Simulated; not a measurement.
DFT, PBE, plane waves, the program's default PAW files: ZnS, atoms displaced (from the phase in space group 186, mp-9946) (S6Zn6), 12 atoms. Basis and mesh were picked for this test and aren't claimed converged.

```json
{
  "cell": "3.81, 3.81, 18.68 Å; 90, 90, 120°",
  "distance_to_the_nearest_atom": "2.28 to 2.31 Å",
  "task": "single point",
  "k mesh": "6×6×1",
  "hamiltonian.xc": "pbe",
  "kind_of_files": "paw",
  "scf.occupations.method": "fermi_dirac",
  "scf.occupations.width": "0.05 eV",
  "output.forces": "true",
  "binding of workers (--pin)": "off",
  "k-point pools (--kpoint-pools)": "1",
  "memory maximum (--max-ram)": "8GiB",
  "accuracy": "medium (default)",
  "basis.precision": "auto (default)",
  "basis.xc_grid": "2 (default)",
  "scf.mixing.algorithm": "auto (default)",
  "scf.mixing.preconditioner": "auto (default)",
  "scf.convergence.dr2_threshold": "2.34565e-07 (default)",
  "scf.lower_state_search": "light (default)",
  "k-points after symmetry": "20",
  "bands_at_the_start": "66",
  "electrons": "108",
  "plane waves at Γ": "4611",
  "cutoff (eV)": "420",
  "FFT grid": "27×27×125",
  "symmetry_operations": "1"
}
```

One run each.

All on 4 threads. Base settings, kept where nothing else is said: scf.eigensolver.kind = auto (default), scf.eigensolver.mixed_precision = false (default), scf.eigensolver.cushion = auto (default), scf.eigensolver.full_accuracy = false (default), scf.algorithm = auto (default) (scf.eigensolver.max_subspace_factor, scf.eigensolver.real_solve not set). The settings tried:
- the base settings
- scf.eigensolver.kind = davidson, scf.eigensolver.max_subspace_factor = 6
- scf.eigensolver.kind = davidson
- scf.eigensolver.kind = davidson, scf.eigensolver.cushion = true
- scf.eigensolver.kind = davidson, scf.eigensolver.max_subspace_factor = 2
- scf.algorithm = direct_min
- scf.eigensolver.mixed_precision = true
- scf.eigensolver.real_solve = false
- scf.eigensolver.kind = davidson, scf.eigensolver.mixed_precision = true
- scf.algorithm = density_mixing
- scf.eigensolver.full_accuracy = true

Question: Predict which of these converge in the fewest applications of H to a band.

Answer: Fewest applications of H to a band, with those close behind: scf.eigensolver.real_solve = false (26840); the base settings (26902); scf.algorithm = density_mixing (26902). Most among those that reach the base run's result: scf.algorithm = direct_min (64667). All converged.

```tsv
setting	applications of H to a band	SCF iterations (all cycles of the run, searches included)	end
scf.eigensolver.real_solve = false	26840	8	converged
the base settings	26902	8	converged
scf.algorithm = density_mixing	26902	8	converged
scf.eigensolver.kind = davidson, scf.eigensolver.max_subspace_factor = 6	30559	6	converged
scf.eigensolver.kind = davidson	33612	7	converged
scf.eigensolver.kind = davidson, scf.eigensolver.mixed_precision = true	33959	7	converged
scf.eigensolver.mixed_precision = true	33959	7	converged
scf.eigensolver.kind = davidson, scf.eigensolver.cushion = true	39643	8	converged
scf.eigensolver.full_accuracy = true	42007	6	converged
scf.eigensolver.kind = davidson, scf.eigensolver.max_subspace_factor = 2	44218	8	converged
scf.algorithm = direct_min	64667	6	converged
```

An iteration's cost differs between solvers, so these counts don't give the time.

Keys are those of the program.
